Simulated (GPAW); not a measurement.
A self-consistent single point of RuSi (P2_13, 8 atoms in the cell) with GPAW.

Method: PBEsol, GPAW PAW datasets PBEsol (made by gpaw-setup) (plane waves; GPAW).

```yaml
crystal:
  lattice:
    - [4.59613, 0.00000, 0.00000]
    - [0.00000, 4.59613, 0.00000]
    - [0.00000, 0.00000, 4.59613]
  atoms:
    - { symbol: Si, position: [0.16200, 0.33800, 0.66200] }
    - { symbol: Si, position: [0.66200, 0.16200, 0.33800] }
    - { symbol: Si, position: [0.83800, 0.83800, 0.83800] }
    - { symbol: Si, position: [0.33800, 0.66200, 0.16200] }
    - { symbol: Ru, position: [0.87200, 0.62800, 0.37200] }
    - { symbol: Ru, position: [0.37200, 0.87200, 0.62800] }
    - { symbol: Ru, position: [0.12800, 0.12800, 0.12800] }
    - { symbol: Ru, position: [0.62800, 0.37200, 0.87200] }
```

Reference input (self-consistent single point, DFT PBE, plane waves, GPAW PAW datasets PBE (gpaw-data 1.0.1)): mode = pw; ecut = 550 eV; xc = PBE; kpts = 7 7 7; mesh shift (steps) = 0 0 0; occupations.name = fermi-dirac; occupations.width = 0.05 eV; nbands = -8; convergence.bands = -6; symmetry.symmorphic = false; symmetry.tolerance = 0.0005; maxiter = 120. This run's input differs from it in these lines:

```diff
@@ -19,3 +19,3 @@
 calc = GPAW(mode={'name': 'pw', 'ecut': 550},
-            xc='PBE',
+            xc='PBEsol',
             kpts=(7, 7, 7),
```

Its files differ too (potentials: GPAW PAW datasets PBEsol (made by gpaw-setup)).

Output (repeated stretches shortened):

```
     iter     time        total  log10-change:
                         energy   eigst   dens
iter:   1 --:--:--   -72.588194   +0.67
iter:   2 --:--:--   -72.282128   -0.58  -1.22
iter:   3 --:--:--   -70.001429   -0.96  -1.22
iter:   4 --:--:--   -72.524340   -1.00  -1.37
iter:   5 --:--:--   -69.944244   -1.21  -1.23
   [... 2 lines left out ...]
iter:   8 --:--:--   -70.147079   -2.02  -1.94
iter:   9 --:--:--   -69.579634   -1.77  -1.72
iter:  10 --:--:--   -69.509613   -2.02  -2.10
iter:  11 --:--:--   -69.512853   -3.17  -2.71
iter:  12 --:--:--   -69.516506c  -4.49  -2.79
iter:  13 --:--:--   -69.511312c  -3.60  -2.69
iter:  14 --:--:--   -69.511325c  -4.52  -3.10
iter:  15 --:--:--   -69.510839c  -4.04  -3.18
iter:  16 --:--:--   -69.510850c  -5.15  -3.63
   [... 3 lines left out ...]
iter:  20 --:--:--   -69.510807c  -4.54  -3.18
iter:  21 --:--:--   -69.510814c  -4.92  -3.68
iter:  22 --:--:--   -69.510821c  -5.79  -3.99
iter:  23 --:--:--   -69.510824c  -5.59  -3.82
iter:  24 --:--:--   -69.510813c  -6.68  -4.10c
iter:  25 --:--:--   -69.510814c  -7.78c -4.59c
Converged after 25 iterations.

Dipole moment: (0.000000, 0.000000, 0.000000) |e|*Ang

Energy contributions relative to reference atoms: (reference = -524214.941824)

Kinetic:        +73.121134
Potential:      -66.564751
External:        +0.000000
XC:             -74.887099
Entropy (-ST):   -0.009070
Local:           -1.175563
SIC:             +0.000000
--------------------------
Free energy:    -69.515349
Extrapolated:   -69.510814

Showing only first 2 kpts
 Kpt  Band  Eigenvalues  Occupancy
  0    38     12.96625    1.99959
  0    39     12.96625    1.99959
  0    40     14.45584    0.00000
  0    41     14.45584    0.00000

  1    38     12.95701    1.99966
  1    39     13.24163    1.90266
  1    40     14.03971    0.00000
  1    41     14.34533    0.00000

Fermi level: 13.39027

Gap: 0.265 eV
Transition (v -> c):
   [... lines left out ...]
Direct gap: 0.362 eV
   [... lines left out ...]
  2 Si    0.11854    0.11854    0.11854
  3 Si    0.11854   -0.11854   -0.11854
  4 Ru   -0.49147    0.49147   -0.49147
  5 Ru   -0.49147   -0.49147    0.49147
  6 Ru    0.49147    0.49147    0.49147
  7 Ru    0.49147   -0.49147   -0.49147

Stress tensor:
    -0.129893     0.000000    -0.000000
     0.000000    -0.129893    -0.000000
    -0.000000    -0.000000    -0.129893
Stress (GPa, Voigt): [-20.8111 -20.8111 -20.8111  -0.      -0.       0.    ]
```

The run converged in 25 iterations. GPAW prints stress with tension positive. Against the reference run the pressure goes from 28.31 to 20.81 GPa, the largest force goes from 0.922 to 0.851 eV/Å and the gap on the mesh hardly changes (0.269 to 0.265 eV).

The starting cell has typed, rounded lattice constants, without a prior relaxation at this level. Its lattice was rescaled by a random factor within 2.5 % of one. Spin polarisation is off. With a pressure of about 21 GPa the cell is away from its equilibrium volume at this level.

Cost on one core of a shared machine: roughly 3 min.
